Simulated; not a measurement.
Consider NbI2 (1T sheet).

The cell holds 3 atoms: 1 Nb and 2 I. Cell: a = 3.685 Å, b = 3.685 Å, c = 30.818 Å, α = 90.0°, β = 90.0°, γ = 120.0°. Vacuum lies along c.

```xyz
3
Lattice="0.0000 2.6054 2.6054 2.6054 -2.6054 0.0000 17.7930 17.7930 -17.7930" Properties=species:S:1:pos:R:3
Nb    5.6318    5.6318   -5.6318
I     8.4794    5.8740   -5.8740
I     5.3896    5.3896   -2.7842
```

The structure was relaxed with PBE. The structure was generated from a model, not taken from a measurement. The runs that relaxed it are not among those shown. The program's search for lower electronic states was switched off, so nothing shows that the state found is the lowest. Spin-orbit coupling is left out unless a run names it. PAW set soft_2, made with PBE.

A constrained-RPA run (non-magnetic PBE; Nb d + anion p, bands v8 to c3, 6×6×1 mesh, medium accuracy) builds 11 functions on bands 9.2 eV wide, with 15.0 electrons in the window. The bare on-site interaction is 11.7 eV and the bare J 0.42 eV.

What U and J survive the screening?

On the Nb d shell, U = 5.19 eV (44 % of the bare value), U′ = 4.52 eV, J = 0.32 eV.

The parent state is non-magnetic and the interaction static (zero frequency); U depends on the window and the orbitals, so it belongs to this model alone. A window that holds the anion p bands defines a model with explicit ligands; its U belongs to that model and is not the U of DFT+U.

The run (SCF and constrained RPA, PBE, NbI2, 3 atoms, k-mesh 6×6×1, cutoff 420 eV, screening k-mesh 6×6×1) took 6.5 min on 8 threads of Intel Xeon Platinum 8375C at 2.90GHz (Ice Lake), shared host.

[Paths, hosts, dates, memory and timing lines, banners, echoed tables and standing remarks are left out of the program output.]

[Logs are printed without paths, hosts, clocks, repeated set-up lines and the standing remarks that a program may print on its own settings, such as how far it seeks lower states.]

[Runs of the session that timed out or met a known fault of the program may be left out.]

[Hosts, paths, dates, database ids (printed as entryN), source tags and the programs' standing remarks are cut or masked in the printed files.]
